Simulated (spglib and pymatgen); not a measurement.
Space group I4/mmm (No. 139); a = b = 3.1208 Å, c = 8.4436 Å, α = β = γ = 90.00°

| atom | site | symmetry | x | y | z |
|---|---|---|---|---|---|
| Al | 4e | 4mm | 0.0000 | 0.0000 | 0.3408 |
| Ru | 2a | 4/mmm | 0.0000 | 0.0000 | 0.0000 |

Task: Decompose the zone-centre vibrations into irreducible representations and say which are IR or Raman active.

Result: Point group 4/mmm, 3 atoms in the primitive cell, 9 modes. Γ = A1g + Eg + 2A2u + 2Eu. Acoustic: A2u + Eu. IR active: A2u + Eu. Raman active: A1g + Eg. Silent: none. (Labels as in phonopy's character tables, standard setting.)

Task: Can this crystal be polar, piezoelectric or chiral, and how many independent tensor components has it?

Result: 
- Point group: 4/mmm
- Centre of inversion: yes
- Chiral (Sohncke) group: no
- Spontaneous polarisation: forbidden
- Dielectric tensor: 2 independent; non-zero ε11, ε22, ε33
- Piezoelectric tensor: all zero
- Elastic tensor: 6 independent; non-zero C11, C12, C13, C22, C23, C33, C44, C55, C66

(Cartesian frame: a along x, b in the xy plane; Voigt indices.)

The structure is the DFT-relaxed one (GGA, GGA+U or r2SCAN) of Materials Project entry mp-1009834. Worked out with spglib and pymatgen to 0.01 Å.
